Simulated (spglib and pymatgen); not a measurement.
Space group R-3m, hexagonal axes (No. 166); a = b = 5.3932 Å, c = 26.5830 Å, α = β = 90.00°, γ = 120.00°

| atom | site | symmetry | x | y | z |
|---|---|---|---|---|---|
| La | 6c | 3m | 0.0000 | 0.0000 | 0.1396 |
| La | 3a | -3m | 0.0000 | 0.0000 | 0.0000 |
| Ir | 18h | .m | 0.0052 | 0.5026 | 0.0801 |
| Ir | 6c | 3m | 0.0000 | 0.0000 | 0.3313 |
| Ir | 3b | -3m | 0.0000 | 0.0000 | 0.5000 |

**Question.** List all atoms of the conventional cell.

**Answer.** 36 atoms, in fractional coordinates:

```tsv
atom	x	y	z
La	0.0000	0.0000	0.1396
La	0.0000	0.0000	0.8604
La	0.3333	0.6667	0.5271
La	0.3333	0.6667	0.8063
La	0.6667	0.3333	0.1937
La	0.6667	0.3333	0.4729
La	0.0000	0.0000	0.0000
La	0.3333	0.6667	0.6667
La	0.6667	0.3333	0.3333
Ir	0.0052	0.5026	0.0801
Ir	0.1641	0.3281	0.4134
Ir	0.1641	0.8359	0.4134
Ir	0.1693	0.3385	0.2532
Ir	0.1693	0.8307	0.2532
Ir	0.3281	0.1641	0.5866
Ir	0.3385	0.1693	0.7468
Ir	0.4974	0.5026	0.0801
Ir	0.4974	0.9948	0.0801
Ir	0.5026	0.0052	0.9199
Ir	0.5026	0.4974	0.9199
Ir	0.6615	0.8307	0.2532
Ir	0.6719	0.8359	0.4134
Ir	0.8307	0.1693	0.7468
Ir	0.8307	0.6615	0.7468
Ir	0.8359	0.1641	0.5866
Ir	0.8359	0.6719	0.5866
Ir	0.9948	0.4974	0.9199
Ir	0.0000	0.0000	0.3313
Ir	0.0000	0.0000	0.6687
Ir	0.3333	0.6667	0.3354
Ir	0.3333	0.6667	0.9980
Ir	0.6667	0.3333	0.0020
Ir	0.6667	0.3333	0.6646
Ir	0.0000	0.0000	0.5000
Ir	0.3333	0.6667	0.1667
Ir	0.6667	0.3333	0.8333
```

The structure is the DFT-relaxed one (GGA, GGA+U or r2SCAN) of Materials Project entry mp-1102848. By spglib and pymatgen, symprec 0.01 Å.
